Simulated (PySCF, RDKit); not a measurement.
Noncovalent pair: H2O (SMILES O) (first 3 atoms) with C3H8O (SMILES CC(C)O); geometry from B3LYP-D3(BJ)/def2-TZVP, rigid monomers moved along the line of their centres of mass till H3···O7 is 3.35 Å.
(charge 0, multiplicity 1):
```xyz
15

O     -0.510    -0.250     0.820
H     -0.896     0.489     0.341
H     -0.840    -0.169     1.732
C      1.374    -1.094     5.396
C      0.466     0.078     5.735
C      1.036     1.411     5.291
O     -0.813    -0.058     5.076
H      2.336    -0.991     5.901
H      1.546    -1.141     4.320
H      0.931    -2.040     5.718
H      0.289     0.105     6.817
H      0.344     2.220     5.526
H      1.216     1.404     4.214
H      1.982     1.605     5.799
H     -1.202    -0.903     5.330
```

Interaction energies are E(AB) − E(A) − E(B) at the monomers' geometry in the complex; basis-set methods are counterpoise corrected. Rows marked so take none. RDKit's UFF carries no charges.

Rows in 6-31G* carry no dispersion term and start afresh at each structure (6-31G* with six Cartesian d functions).

Run with PySCF for 6-31G* rows; RDKit for the force fields. Each number belongs to the level named beside it.

Question: One of these levels gives -1.67 kcal/mol for the interaction energy. Which?
(A) HF/6-31G* (no counterpoise)
(B) MMFF94
(C) UFF

Answer: B, MMFF94. The others give -0.40 (UFF), -2.00 (HF/6-31G* (no counterpoise))
